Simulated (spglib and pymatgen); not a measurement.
Given:

```xyz
9
Lattice="6.8851 0.0000 0.0000 -3.4426 5.9627 0.0000 0.0000 0.0000 4.1506" Properties=species:S:1:pos:R:3 pbc="T T T"
Li     1.6024     0.0000     2.0753
Li     2.6413     4.5749     2.0753
Li    -0.8012     1.3878     2.0753
Lu     3.9476     0.0000     0.0000
Lu     1.4688     2.5440     0.0000
Lu    -1.9738     3.4187     0.0000
Ge     0.0000     3.9751     2.0753
Ge     3.4426     1.9876     2.0753
Ge     0.0000     0.0000     0.0000
```

### Question
Find the space group, the conventional cell and the occupied Wyckoff positions.

### Answer
Hexagonal, point group -6m2, Pearson symbol hP9; the primitive cell holds 9 atoms. Sites, in one of the equivalent choices of origin:

Space group P-62m (No. 189); a = 6.885 Å, b = 6.885 Å, c = 4.151 Å, α = 90.00°, β = 90.00°, γ = 120.00°

| atom | site | symmetry | x | y | z |
|---|---|---|---|---|---|
| Li | 3g | m2m | 0.7673 | 0.7673 | 0.5000 |
| Lu | 3f | m2m | 0.0000 | 0.5734 | 0.0000 |
| Ge | 2d | -6.. | 0.3333 | 0.6667 | 0.5000 |
| Ge | 1a | -62m | 0.0000 | 0.0000 | 0.0000 |

The structure is the DFT-relaxed one (GGA, GGA+U or r2SCAN) of Materials Project entry mp-1205878. By spglib and pymatgen, symprec 0.01 Å.
